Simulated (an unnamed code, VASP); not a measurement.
**Cross-check of LaBi2ClO4 between VASP and the unnamed code**

Aim: how closely do two programs agree when they are given the same cell, functional and k mesh?

Main program and level: unnamed code; plane waves, with VASP 6.6.1 beside it; band structure at LDA, band structure at PBEsol and band structure at r2SCAN.

## (1) The structure

The structure is tetragonal, space group P4/mmm (No. 123). The conventional cell has a = 3.989 Å, b = 3.989 Å, c = 9.333 Å, α = 90.00°, β = 90.00°, γ = 90.00°. La has 8 O at 2.50 Å nearest. Nearest to Bi lie 4 O at 2.27 Å. Nearest to Cl lie 8 Bi at 3.50 Å. O has 2 Bi at 2.27 Å and 2 La at 2.50 Å nearest. Farther neighbours and most contacts between anions are not listed.

As a file:

```xyz
8
Lattice="3.9889 0.0000 0.0000 0.0000 3.9889 0.0000 0.0000 0.0000 9.3332" Properties=species:S:1:pos:R:3 pbc="T T T"
La    0.0000    0.0000    0.0000
Bi    1.9944    1.9944    2.5981
Bi    1.9944    1.9944    6.7350
Cl    0.0000    0.0000    4.6666
O     0.0000    1.9944    1.5088
O     0.0000    1.9944    7.8244
O     1.9944    0.0000    1.5088
O     1.9944    0.0000    7.8244
```

## (2) VASP: band structure, LDA

Levels along a path test the potential and the projectors away from the mesh points.

Lines of VASP's logs that name or quote its potential files are left out.

Input file INCAR:

```
SYSTEM = LaBi2ClO4
PREC = Accurate
ENCUT = 520
EDIFF = 1E-06
NELM = 100
ISMEAR = 0
SIGMA = 0.02
LREAL = .FALSE.
ALGO = Normal
GGA = CA
NBANDS = 56
LASPH = .TRUE.
LORBIT = 11
LWAVE = .FALSE.
LCHARG = .FALSE.
KPAR = 4
NCORE = 2
```

Input file POSCAR:

```
LaBi2ClO4
1.0
    3.9888970000      0.0000000000      0.0000000000
    0.0000000000      3.9888970000      0.0000000000
    0.0000000000      0.0000000000      9.3331850000
La Bi Cl O
1 2 1 4
Direct
    0.0000000000      0.0000000000      0.0000000000
    0.5000000000      0.5000000000      0.2783770000
    0.5000000000      0.5000000000      0.7216230000
    0.0000000000      0.0000000000      0.5000000000
    0.0000000000      0.5000000000      0.1616560000
    0.0000000000      0.5000000000      0.8383440000
    0.5000000000      0.0000000000      0.1616560000
    0.5000000000      0.0000000000      0.8383440000
```

Input file KPOINTS:

```
Automatic mesh
0
Gamma
4 4 2
0 0 0
```

Input file KPOINTS_OPT:

```
Line mode
12
Line-mode
Reciprocal
  0.00000000   0.00000000   0.00000000 GAMMA
  0.00000000   0.50000000   0.00000000 X

  0.00000000   0.50000000   0.00000000 X
  0.50000000   0.50000000   0.00000000 M

  0.50000000   0.50000000   0.00000000 M
  0.00000000   0.00000000   0.00000000 GAMMA

  0.00000000   0.00000000   0.00000000 GAMMA
  0.00000000   0.00000000   0.50000000 Z

  0.00000000   0.00000000   0.50000000 Z
  0.00000000   0.50000000   0.50000000 R

  0.00000000   0.50000000   0.50000000 R
  0.50000000   0.50000000   0.50000000 A

  0.50000000   0.50000000   0.50000000 A
  0.00000000   0.00000000   0.50000000 Z

  0.00000000   0.50000000   0.00000000 X
  0.00000000   0.50000000   0.50000000 R

  0.50000000   0.50000000   0.00000000 M
  0.50000000   0.50000000   0.50000000 A
```

Potentials, in the order of the species: La, Bi_d, Cl and O (PBE family, release 64).

Launch:

```
mpirun -np 8 vasp_std
```

Numbers of over 12 decimals in the logs are rounded to 6 here.

The log of the run:

```text
[banner, memory and clock lines left out]
running    8 mpi-ranks, on    1 nodes
 distrk:  each k-point on    2 cores,    4 groups
 distr:  one band on    2 cores,    1 groups

 POSCAR found type information on POSCAR LaBiClO
 POSCAR found :  4 types and       8 ions
|                                                                             |
|               ----> ADVICE to this user running VASP <----                  |
|                                                                             |
|     You enforced a specific xc type in the INCAR file but a different       |
|     [... a line on the potential file left out ...]
|     I HOPE YOU KNOW WHAT YOU ARE DOING!                                     |
|                                                                             |

 LDA part: xc-table for (Slater(with rela. corr.)+CA(PZ))
 , standard interpolation
 POSCAR, INCAR and KPOINTS ok, starting setup
 FFT: planning ... GRIDC
 FFT: planning ... GRID_SOFT
 FFT: planning ... GRID
 WAVECAR not read
 entering main loop
       N       E                     dE             d eps       ncg     rms          rms(c)
DAV:   1     0.878366633987E+03    0.87837E+03   -0.31848E+04  1592   0.177E+03
DAV:   2     0.118982860559E+03   -0.75938E+03   -0.67117E+03  1416   0.463E+02
DAV:   3    -0.516156869063E+02   -0.17060E+03   -0.15956E+03  1576   0.204E+02
DAV:   4    -0.652619801899E+02   -0.13646E+02   -0.13416E+02  1832   0.615E+01
DAV:   5    -0.661067864896E+02   -0.84481E+00   -0.84266E+00  2368   0.143E+01    0.162E+01
DAV:   6    -0.569477621896E+02    0.91590E+01   -0.26417E+01  2176   0.481E+01    0.707E+00
DAV:   7    -0.565430982239E+02    0.40466E+00   -0.53942E+00  1888   0.134E+01    0.395E+00
DAV:   8    -0.563078024607E+02    0.23530E+00   -0.93337E-01  2120   0.457E+00    0.120E+00
DAV:   9    -0.562764341279E+02    0.31368E-01   -0.12299E-01  2104   0.195E+00    0.506E-01
DAV:  10    -0.562758798341E+02    0.55429E-03   -0.32880E-02  1752   0.110E+00    0.213E-01
DAV:  11    -0.562758883989E+02   -0.85647E-05   -0.35530E-03  2128   0.378E-01    0.102E-01
DAV:  12    -0.562758942290E+02   -0.58301E-05   -0.80228E-04  2136   0.173E-01    0.273E-02
DAV:  13    -0.562759002715E+02   -0.60426E-05   -0.90879E-05  1880   0.438E-02    0.179E-02
DAV:  14    -0.562758974490E+02    0.28225E-05   -0.28054E-05  2000   0.288E-02    0.722E-03
DAV:  15    -0.562758975128E+02   -0.63766E-07   -0.48760E-06  1632   0.104E-02
   1 F= -.56275898E+02 E0= -.56275898E+02  d E =-.903118E-12
 Start KPOINTS_OPT (optional k-point list driver)
k-point batch [1-12\108]
       N       E                     dE             ncg
DAV:   1     0.514922495885E+04   -0.55736E+04     1592
DAV:   2    -0.388548226302E+04   -0.90347E+04     1384
DAV:   3    -0.590938585837E+04   -0.20239E+04     1608
DAV:   4    -0.607665992234E+04   -0.16727E+03     1896
DAV:   5    -0.608626211214E+04   -0.96022E+01     2392
DAV:   6    -0.608650665528E+04   -0.24454E+00     2000
DAV:   7    -0.608652150886E+04   -0.14854E-01     2464
DAV:   8    -0.608652199065E+04   -0.48179E-03     2032
DAV:   9    -0.608652201652E+04   -0.25873E-04     2400
DAV:  10    -0.608652201730E+04   -0.77909E-06     1200
[...]
k-point batch [97-108\108]
       N       E                     dE             ncg
DAV:   1     0.473929466523E+04   -0.25774E+05     1592
DAV:   2    -0.410488206631E+04   -0.88442E+04     1424
DAV:   3    -0.596995750756E+04   -0.18651E+04     1576
DAV:   4    -0.611093571785E+04   -0.14098E+03     1888
DAV:   5    -0.612028152998E+04   -0.93458E+01     2328
DAV:   6    -0.612058755171E+04   -0.30602E+00     2032
DAV:   7    -0.612060748021E+04   -0.19929E-01     2440
DAV:   8    -0.612060810321E+04   -0.62300E-03     2000
DAV:   9    -0.612060815566E+04   -0.52448E-04     2368
DAV:  10    -0.612060815696E+04   -0.13038E-05     1264
DAV:  11    -0.612060815712E+04   -0.15584E-06      960
```

Hardware: 8 MPI ranks of Intel Xeon 6975P-C (Granite Rapids), shared host.

Parts of OUTCAR (step 2):

```text
ion  position               nearest neighbor table
   1  0.000  0.000  0.000-   5 2.50   6 2.50   7 2.50   8 2.50   5 2.50   6 2.50   7 2.50   8 2.50

  LATTYP: Found a simple tetragonal cell.
 ALAT       =     3.9888970000
 C/A-ratio  =     2.3397909247

 Subroutine GETGRP returns: Found 16 space group operations
 (whereof 16 operations were pure point group operations)

The static configuration has the point symmetry D_4h.

 Found     12 irreducible k-points:

   k-points           NKPTS =     12   k-points in BZ     NKDIM =     12   number of bands    NBANDS=     56

   dimension x,y,z NGX =    30 NGY =   30 NGZ =   70
   dimension x,y,z NGXF=    60 NGYF=   60 NGZF=  140

   ENCUT  =  520.0 eV  38.22 Ry    6.18 a.u.   7.42  7.42 17.35*2*pi/ulx,y,z

   NELECT =      72.0000    total number of electrons

 k-points in reciprocal lattice and weights: Automatic mesh
   0.00000000  0.00000000  0.00000000       0.031
   0.25000000  0.00000000  0.00000000       0.125
   0.50000000  0.00000000  0.00000000       0.062
   0.25000000  0.25000000  0.00000000       0.125
   0.50000000  0.25000000  0.00000000       0.125
   0.50000000  0.50000000  0.00000000       0.031
   0.00000000  0.00000000  0.50000000       0.031
   0.25000000  0.00000000  0.50000000       0.125
   0.50000000  0.00000000  0.50000000       0.062
   0.25000000  0.25000000  0.50000000       0.125
   0.50000000  0.25000000  0.50000000       0.125
   0.50000000  0.50000000  0.50000000       0.031

 average (electrostatic) potential at core
       1 -96.2003       2-105.3900       3-105.3900       4 -89.4425       5 -68.7947
       6 -68.7947       7 -68.7947       8 -68.7947

 E-fermi :   4.3156

 k-point     1 :       0.0000    0.0000    0.0000
  band No.  band energies     occupation
    ...
     32       3.2291      2.00000
     33       3.3071      2.00000
     34       3.8495      2.00000
     35       3.8626      2.00000
     36       3.8626      2.00000
     37       5.4115      0.00000
     38       7.6528      0.00000
     39       9.6746      0.00000
     40       9.6746      0.00000
     41       9.7123      0.00000
    ...

 k-point     2 :       0.2500    0.0000    0.0000
  band No.  band energies     occupation
    ...
     32       3.2258      2.00000
     33       3.4663      2.00000
     34       3.6696      2.00000
     35       3.7063      2.00000
     36       4.0425      2.00000
     37       7.0051      0.00000
     38       8.0137      0.00000
     39       8.4174      0.00000
     40       9.5728      0.00000
     41       9.5962      0.00000
    ...

 k-point     3 :       0.5000    0.0000    0.0000
  band No.  band energies     occupation
    ...
     32       3.2518      2.00000
     33       3.5388      2.00000
     34       3.7059      2.00000
     35       3.9186      2.00000
     36       4.0066      2.00000
     37       7.4433      0.00000
     38       8.5502      0.00000
     39       9.3125      0.00000
     40       9.3165      0.00000
     41       9.3311      0.00000
    ...

  Total       -6.4924512     -6.4924512     -5.8039790      0.0000000      0.0000000     -0.0000000
  in kB      -70.0460675    -70.0460675    -62.6182456      0.0000000      0.0000000     -0.0000000
  external PRESSURE =     -67.5701269 kB  Pullay stress =       0.0000000 kB

  energy-cutoff  :      520.00
  volume of cell :      148.50
      direct lattice vectors                 reciprocal lattice vectors
     3.988897000  0.000000000  0.000000000     0.250695869  0.000000000  0.000000000
     0.000000000  3.988897000  0.000000000     0.000000000  0.250695869  0.000000000
     0.000000000  0.000000000  9.333185000     0.000000000  0.000000000  0.107144560

 POSITION                                       TOTAL-FORCE (eV/Angst)
 -----------------------------------------------------------------------------------
      0.00000      0.00000      0.00000         0.000000     -0.000000      0.000000
      1.99445      1.99445      2.59814        -0.000000     -0.000000     -0.476907
      1.99445      1.99445      6.73504         0.000000      0.000000      0.476907
      0.00000      0.00000      4.66659         0.000000     -0.000000      0.000000
      0.00000      1.99445      1.50877         0.000000     -0.000000      0.097884
      0.00000      1.99445      7.82442         0.000000     -0.000000     -0.097884
      1.99445      0.00000      1.50877         0.000000     -0.000000      0.097884
      1.99445      0.00000      7.82442         0.000000     -0.000000     -0.097884
 -----------------------------------------------------------------------------------
    total drift:                                0.000000      0.000000     -0.000000

  FREE ENERGIE OF THE ION-ELECTRON SYSTEM (eV)
  ---------------------------------------------------
  free  energy   TOTEN  =       -56.2758975128 eV

  energy  without entropy=      -56.2758975128  energy(sigma->0) =      -56.27589751

 total charge
# of ion       s       p       d       f       tot
--------------------------------------------------
    1        2.046   5.688   0.576   0.245   8.556
    2        1.597   0.915  10.021   0.000  12.533
    3        1.597   0.915  10.021   0.000  12.533
    4        1.581   3.442   0.000   0.000   5.023
    5        1.557   3.401   0.000   0.000   4.958
    6        1.557   3.401   0.000   0.000   4.958
    7        1.557   3.401   0.000   0.000   4.958
    8        1.557   3.401   0.000   0.000   4.958
--------------------------------------------------
tot         13.049  24.565  20.619   0.245  58.478

[... 3 further parts left out ...]
```

Spin-orbit coupling is off here; with elements this heavy it splits and shifts levels by tenths of an eV or more. At this level the cell is under a tension of 6.8 GPa, so at these settings it is away from equilibrium.

## (3) the unnamed code: band structure, LDA

The unnamed code runs on its default PAW (the set named soft_2) files.

The same cell, functional (in two slightly different forms), mesh and smearing now go to the unnamed code, which takes its cutoff from its data sets.

Input file input.yaml:

```yaml
crystal:
  lattice:
    - [3.988897, 0.0, 0.0]
    - [0.0, 3.988897, 0.0]
    - [0.0, 0.0, 9.333185]
  atoms:
    - { symbol: La, position: [0.0, 0.0, 0.0] }
    - { symbol: Bi, position: [0.5, 0.5, 0.278377] }
    - { symbol: Bi, position: [0.5, 0.5, 0.721623] }
    - { symbol: Cl, position: [0.0, 0.0, 0.5] }
    - { symbol: O, position: [0.0, 0.5, 0.161656] }
    - { symbol: O, position: [0.0, 0.5, 0.838344] }
    - { symbol: O, position: [0.5, 0.0, 0.161656] }
    - { symbol: O, position: [0.5, 0.0, 0.838344] }
hamiltonian:
  xc: lda
  pseudopotentials: { kind: paw }
kpoints:
  mp_grid: { grid: [4, 4, 2] }
  band_path:
    path:
      - [0.0, 0.0, 0.0]
      - [0.0, 0.13636, 0.0]
      - [0.0, 0.31818, 0.0]
      - [0.0, 0.5, 0.0]
      - [0.09091, 0.5, 0.0]
      - [0.27273, 0.5, 0.0]
      - [0.45455, 0.5, 0.0]
      - [0.45455, 0.45455, 0.0]
      - [0.27273, 0.27273, 0.0]
      - [0.09091, 0.09091, 0.0]
      - [0.0, 0.0, 0.0]
      - [0.0, 0.0, 0.18182]
      - [0.0, 0.0, 0.36364]
      - [0.0, 0.0, 0.5]
      - [0.0, 0.13636, 0.5]
      - [0.0, 0.31818, 0.5]
      - [0.0, 0.5, 0.5]
      - [0.09091, 0.5, 0.5]
      - [0.27273, 0.5, 0.5]
      - [0.45455, 0.5, 0.5]
      - [0.45455, 0.45455, 0.5]
      - [0.27273, 0.27273, 0.5]
      - [0.09091, 0.09091, 0.5]
      - [0.0, 0.5, 0.0]
      - [0.0, 0.5, 0.18182]
      - [0.0, 0.5, 0.36364]
      - [0.0, 0.5, 0.5]
      - [0.5, 0.5, 0.13636]
      - [0.5, 0.5, 0.31818]
      - [0.5, 0.5, 0.5]
    npoints: 1
scf:
  occupations: { method: gaussian, width: 0.02 }
  n_extra_bands: 10
output:
  forces: true
  stress: true
  eigenvalues: true
  write_density: true
  write_potential: true
  elf: true
  volumetric_format: npy
```

Launch:

```
dft run input.yaml --threads 4 --pin off --max-ram 9216MiB --backend cpu --events-out ev --progress --plain --runs-dir out
```

The log of the run:

```text
scf.n_extra_bands = 10 over 36 filled bands (N_el = 72.0): the run solves 46 bands
Engine: dft, aarch64-unknown-linux-gnu
Pseudopotentials: kind: paw
Pseudopotential: La, paw, valence charge 11, recommended cutoff 420 eV (normal), La.paw
Pseudopotential: Bi, paw, valence charge 15, recommended cutoff 420 eV (normal), Bi.paw
Pseudopotential: Cl, paw, valence charge 7, recommended cutoff 420 eV (normal), Cl.paw
Pseudopotential: O, paw, valence charge 6, recommended cutoff 420 eV (normal), O.paw
Functional definition: SPW92
  exchange = slater_x
  correlation = pw_c
Crystal: 8 atoms, lattice volume = 148.503 Å³
Basis set: ecut = 420 eV, 2927 PW (Γ)
Bands: 46, of which v1, the nominal top of the filled ones, is band 36 counted from 1 (35 counted from 0)
Symmetry: 16 space group operations
Space group: P4/mmm (ITA 123), of the structure as read, at distance tolerance 5.3e-5 Å
k-points: 12 of 32
Non-local potential: La, projectors of the file, l = 0: 3, l = 1: 2, l = 2: 2, l = 3: 3
Non-local potential: Bi, projectors of the file, l = 0: 2, l = 1: 2, l = 2: 2, l = 3: 2
Non-local potential: Cl, projectors of the file, l = 0: 2, l = 1: 2, l = 2: 2
Non-local potential: O, projectors of the file, l = 0: 2, l = 1: 2, l = 2: 1
PAW form: soft (Blöchl's): semilocal exchange-correlation on the pseudo side does not see the compensation charge
PAW frozen core: La, regenerated for the run's functional, and the local potential with it (the file was generated under x = pbe(κ = 0.804, μ = 0.219515), c = pbe(β = 0.066725))
PAW frozen core: Bi, regenerated for the run's functional, and the local potential with it (the file was generated under x = pbe(κ = 0.804, μ = 0.219515), c = pbe(β = 0.066725))
PAW frozen core: Cl, regenerated for the run's functional, and the local potential with it (the file was generated under x = pbe(κ = 0.804, μ = 0.219515), c = pbe(β = 0.066725))
PAW frozen core: O, regenerated for the run's functional, and the local potential with it (the file was generated under x = pbe(κ = 0.804, μ = 0.219515), c = pbe(β = 0.066725))
PAW one-centre angular grid: La, 590 points (default); XC on 64 Gauss nodes
PAW one-centre angular grid: Bi, 590 points (default); XC on 64 Gauss nodes
PAW one-centre angular grid: Cl, 110 points (default); XC on 64 Gauss nodes
PAW one-centre angular grid: O, 110 points (default); XC on 64 Gauss nodes
Initial density: superposition of atomic densities (neutral atoms: chi_scale 0, normalization atom), corrected by the library's trained network
Initial wavefunctions: pseudopotential atomic-orbital guess
Functional: x = slater, c = lda
SCF iter   1: F=—  HF=-33519.005583 eV  |F-HF|=—  |Δ(HF+E_count)|=         —  Δρ=1.40e-2  dr2=2.92e-1  ethr=1.77e-3  ⟨swp⟩=5.8  Hψ=2234  notcnv=0
preconditioner: auto → Resta (q_TF=auto, 2.418 Å⁻¹)  ε∞=3.7  [insulator: Δε(μ)=1.039 eV  Ē_g=15.574 eV  σ=0.020 eV  W_gap=1.00  n_scr=38 (ndim 8)  ℏωp=25.5 eV  f_vac=0.017  D(μ)=0.00/eV (n_scr^D=0)  ε∞_Penn≈3.7]
SCF iter   2: F=—  HF=-33518.949199 eV  |F-HF|=—  |Δ(HF+E_count)|=   5.64e-2  Δρ=6.39e-3  dr2=5.02e-2  ethr=4.06e-4  ⟨swp⟩=2.5  Hψ=980  notcnv=0  defer=57
SCF iter   3: F=—  HF=-33518.939209 eV  |F-HF|=—  |Δ(HF+E_count)|=   9.99e-3  Δρ=1.93e-3  dr2=4.21e-3  ethr=6.97e-5  ⟨swp⟩=2.7  Hψ=815  notcnv=0  defer=57
SCF iter   4: F=—  HF=-33518.938045 eV  |F-HF|=—  |Δ(HF+E_count)|=   1.16e-3  Δρ=4.92e-4  dr2=3.56e-4  ethr=5.85e-6  ⟨swp⟩=2.2  Hψ=790  notcnv=0  defer=57
SCF iter   5: F=—  HF=-33518.937983 eV  |F-HF|=—  |Δ(HF+E_count)|=   6.18e-5  Δρ=8.82e-5  dr2=1.35e-5  ethr=4.94e-7  ⟨swp⟩=2.2  Hψ=624  notcnv=0  defer=57
SCF iter   6: F=—  HF=-33518.937957 eV  |F-HF|=—  |Δ(HF+E_count)|=   2.59e-5  Δρ=2.37e-5  dr2=9.05e-7  ethr=1.88e-8  ⟨swp⟩=2.0  Hψ=791  notcnv=0  defer=57
SCF iter   7: F=-33518.937957 eV  HF=-33518.937957 eV  |F-HF|=2.98e-9  |Δ(HF+E_count)|=   3.14e-7  Δρ=4.82e-6  dr2=4.08e-8  ethr=1.39e-10  ⟨swp⟩=15.2  Hψ=4765  notcnv=0
SCF 1 converged in 7 iterations: F = -33518.937957 eV  dr2 = 4.08e-8
  greatest PAW one-centre occupation: 0.992 electrons in one spin orbital (limit 2), on the Bi atom at site 2 (counted from 0), in its partial waves of l = 2
NSCF: frozen V_eff on 30 k-points
SCF converged after 7 iterations
Free energy (F): -33518.937957 eV
Harris-Foulkes:  -33518.937957 eV  (|F-HF|=2.98e-9)
Internal energy: -33518.937957 eV  (E = F + TS)
E sigma→0 (E₀):  -33518.937957 eV
Fermi energy:    8.018972 eV
--- Per-component energies (eV) ---
  E_band       = -279.203445
  E_kinetic    = 1648.514203
  E_local      = -5605.013932  (includes V_loc(G=0)·N_el)
  E_nonlocal   = 1466.105705
  E_hartree    = 1967.805342
  E_xc         = -834.730637
  E_vxc        = -930.219874  (∫ρ·V_xc dr)
  E_paw        = -27164.884768  (= ΣΔE_a)
  E_vpaw       = -794.216269  (= ΣTr[D̂ρ^β])
  E_aug_tail   = 0.009042  (compensation charges beyond the density's cutoff)
  E_ewald      = -4997.634035
  E_core_change = 0.891124  (= ΣΔE_core)
  E_smearing   = -0.000000  (= −TS)
  E_closure    = -0.000000  (closes the sum)
  Σ components = -33518.937957   (vs F -33518.937957, Δ=0.00e0)
--- Forces (eV/Å), atoms counted from 1 ---
  atom   1  La     0.00000000     0.00000000     0.00000000
  atom   2  Bi     0.00000000     0.00000000    -0.58717470
  atom   3  Bi     0.00000000     0.00000000     0.58717470
  atom   4  Cl     0.00000000    -0.00000000     0.00000000
  atom   5  O      0.00000000     0.00000000     0.13700324
  atom   6  O      0.00000000     0.00000000    -0.13700324
  atom   7  O      0.00000000     0.00000000     0.13700324
  atom   8  O      0.00000000     0.00000000    -0.13700324
  max |Σ_I F_I| component: 1.68e-30 eV/Å
--- Stress (GPa, compression-positive) ---
       -7.334025       0.000000       0.000000
        0.000000      -7.334025       0.000000
        0.000000       0.000000      -6.473319
  P = ⅓ Tr σ = -7.0471 GPa (-70.471 kbar)
--- Band table (eV; the first three rows and the last of 12) ---
  k-point 0: bands = [... 32 lower, 6.5169, 7.0521, 7.0706, 7.0706, 8.6201, 10.8579, 12.7734, 12.7734, ... 6 higher]
  k-point 1: bands = [... 32 lower, 6.5123, 6.9164, 7.0588, 7.0588, 8.9233, 10.4144, 12.7138, 12.7138, ... 6 higher]
  k-point 2: bands = [... 32 lower, 6.6748, 6.8779, 6.9090, 7.2394, 10.2135, 11.2173, 11.6127, 12.6931, ... 6 higher]
  k-point 11: bands = [... 32 lower, 6.7905, 6.8736, 7.0523, 7.2651, 11.4469, 11.4469, 12.0250, 12.1982, ... 6 higher]
```

It took 3.4 s on 4 threads of Arm Neoverse V1, shared host; peak memory 0.52 GiB; 13 s of CPU time.

In the SCF lines HF is the Harris–Foulkes energy and dr2 the Hartree energy of the density residual, in eV; the loop may stop once dr2 is under the threshold and the program's other checks hold. Hψ counts applications of the Hamiltonian.

[end of part 1 of 3]

[Lines on the potential files, build, host, timing and source positions are cut from VASP's logs without a mark.]

[Logs are printed without paths, hosts, clocks, repeated set-up lines and the standing remarks that a program may print on its own settings, such as how far it seeks lower states.]

[Hosts, paths, dates, database ids (printed as entryN), source tags and the programs' standing remarks are cut or masked in the printed files.]
